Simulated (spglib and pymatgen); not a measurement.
Space group P6₃/mmc (No. 194); a = 4.4463 Å, b = 4.4463 Å, c = 8.6790 Å, α = 90.00°, β = 90.00°, γ = 120.00°

```tsv
atom	site	symmetry	x	y	z
La	2a	-3m.	0.0000	0.0000	0.0000
Ni	2d	-6m2	0.6667	0.3333	0.2500
Sn	2c	-6m2	0.3333	0.6667	0.2500
H	4f	3m.	0.6667	0.3333	0.0654
```

List the strongest reflections for Cu Kα radiation (λ = 1.54184 Å).

Simulated powder pattern, Cu Kα, λ = 1.54184 Å (kinematic, ideal powder, no thermal factors, no anomalous dispersion; the 30 strongest lines at most, above 1 %, up to 2θ = 90°):

| 2θ (°) | d (Å) | I/Imax (%) | hkl |
|---|---|---|---|
| 20.47 | 4.339 | 2.2 | (0002) |
| 23.10 | 3.851 | 3.1 | (1 0 -1 0) |
| 25.30 | 3.520 | 6.7 | (1 0 -1 1) |
| 31.05 | 2.880 | 100 | (1 0 -1 2) |
| 38.94 | 2.313 | 2.6 | (1 0 -1 3) |
| 40.58 | 2.223 | 49 | (1 1 -2 0) |
| 41.62 | 2.170 | 15 | (0004) |
| 45.86 | 1.979 | 1.5 | (1 1 -2 2) |
| 48.14 | 1.890 | 1.0 | (1 0 -1 4) |
| 48.43 | 1.880 | 1.2 | (2 0 -2 1) |
| 51.96 | 1.760 | 23 | (2 0 -2 2) |
| 59.53 | 1.553 | 30 | (1 1 -2 4) |
| 64.97 | 1.435 | 1.0 | (2 1 -3 1) |
| 67.93 | 1.380 | 20 | (2 1 -3 2) |
| 69.41 | 1.354 | 9.6 | (1 0 -1 6) |
| 73.83 | 1.284 | 7.9 | (3 0 -3 0) |
| 83.61 | 1.156 | 5.9 | (2 0 -2 6) |
| 87.82 | 1.112 | 5.2 | (2 2 -4 0) |
| 88.51 | 1.105 | 10 | (3 0 -3 4) |

Coordinates from mp-24805 of the Materials Project (computed, not measured). Worked out with spglib and pymatgen to 0.01 Å.
